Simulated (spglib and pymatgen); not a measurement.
Space group Pnma (No. 62); a = 11.957 Å, b = 3.918 Å, c = 14.183 Å, α = 90.00°, β = 90.00°, γ = 90.00°

```json
[
 {"atom": "Tm", "site": "4c", "symmetry": ".m.", "x": "0.0616", "y": "0.7500", "z": "0.1116"},
 {"atom": "Tm", "site": "4c", "symmetry": ".m.", "x": "0.4167", "y": "0.2500", "z": "0.0997"},
 {"atom": "Pb", "site": "4c", "symmetry": ".m.", "x": "0.2370", "y": "0.7500", "z": "0.3367"},
 {"atom": "S", "site": "4c", "symmetry": ".m.", "x": "0.2053", "y": "0.2500", "z": "0.1680"},
 {"atom": "S", "site": "4c", "symmetry": ".m.", "x": "0.1262", "y": "0.2500", "z": "0.4715"},
 {"atom": "S", "site": "4c", "symmetry": ".m.", "x": "0.0248", "y": "0.2500", "z": "0.7145"},
 {"atom": "S", "site": "4c", "symmetry": ".m.", "x": "0.4120", "y": "0.2500", "z": "0.4247"}
]
```

Problem. List all atoms of the conventional cell.

Solution. 28 atoms, in fractional coordinates:

```tsv
atom	x	y	z
Tm	0.0616	0.7500	0.1116
Tm	0.4384	0.2500	0.6116
Tm	0.5616	0.7500	0.3884
Tm	0.9384	0.2500	0.8884
Tm	0.0833	0.7500	0.5997
Tm	0.4167	0.2500	0.0997
Tm	0.5833	0.7500	0.9003
Tm	0.9167	0.2500	0.4003
Pb	0.2370	0.7500	0.3367
Pb	0.2630	0.2500	0.8367
Pb	0.7370	0.7500	0.1633
Pb	0.7630	0.2500	0.6633
S	0.2053	0.2500	0.1680
S	0.2947	0.7500	0.6680
S	0.7053	0.2500	0.3320
S	0.7947	0.7500	0.8320
S	0.1262	0.2500	0.4715
S	0.3738	0.7500	0.9715
S	0.6262	0.2500	0.0285
S	0.8738	0.7500	0.5285
S	0.0248	0.2500	0.7145
S	0.4752	0.7500	0.2145
S	0.5248	0.2500	0.7855
S	0.9752	0.7500	0.2855
S	0.0880	0.7500	0.9247
S	0.4120	0.2500	0.4247
S	0.5880	0.7500	0.5753
S	0.9120	0.2500	0.0753
```

Structure: Materials Project mp-1194087, relaxed with DFT. (spglib and pymatgen; tolerance 0.01 Å.)
